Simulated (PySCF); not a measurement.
FSi, SMILES F[Si] (connectivity only; charge and spin as stated), charge +1, multiplicity 1.

Geometry: B3LYP-D3(BJ)/def2-TZVPD.

The numbers are results of TDA-ωB97X/def2-TZVPD (PySCF), not measurements.

Vertical excitations; the highest root listed may be one member of a degenerate set.  State labels are in the subgroup C2v.

| state | symmetry | energy (eV) | λ (nm) | f | main pairs |
|---|---|---|---|---|---|
| S1 | B1 | 7.53 | 165 | 0.292 | HOMO→LUMO (degenerate set) |
| S2 | B2 | 7.53 | 165 | 0.292 | HOMO→LUMO+1 (degenerate set) |
| S3 | A2 | 9.11 | 136 | 0.000 | HOMO−1→LUMO 49 %, HOMO−2→LUMO+1 49 % |
| S4 | A1 | 9.24 | 134 | 0.000 | HOMO−2→LUMO, HOMO−1→LUMO+1 (degenerate set) |
| S5 | A2 | 9.24 | 134 | 0.000 | HOMO−2→LUMO+1, HOMO−1→LUMO (degenerate set) |
| S6 | A1 | 10.21 | 121 | 0.117 | HOMO→LUMO+2 60 %, HOMO−1→LUMO+1 19 %, HOMO−2→LUMO 19 % |
| S7 | A1 | 11.91 | 104 | 0.892 | HOMO→LUMO+2 37 %, HOMO−2→LUMO 27 %, HOMO−1→LUMO+1 27 % |
| S8 | B2 | 12.21 | 102 | 0.122 | HOMO−3→LUMO+1, HOMO−1→LUMO+2 (degenerate set) |
| S9 | B1 | 12.21 | 102 | 0.122 | HOMO−3→LUMO, HOMO−2→LUMO+2 (degenerate set) |
| S10 | B1 | 12.93 | 96 | 0.271 | HOMO−2→LUMO+2 78 %, HOMO−3→LUMO 17 % |
| T1 | B1 | 4.66 | 266 | 0 | HOMO→LUMO (degenerate set) |
| T2 | B2 | 4.66 | 266 | 0 | HOMO→LUMO+1 (degenerate set) |
| T3 | A1 | 8.35 | 149 | 0 | HOMO→LUMO+2 86 % |
| T4 | A1 | 8.63 | 144 | 0 | HOMO−2→LUMO 45 %, HOMO−1→LUMO+1 45 %, HOMO→LUMO+2 8 % |
Triplets are in the Tamm–Dancoff approximation.
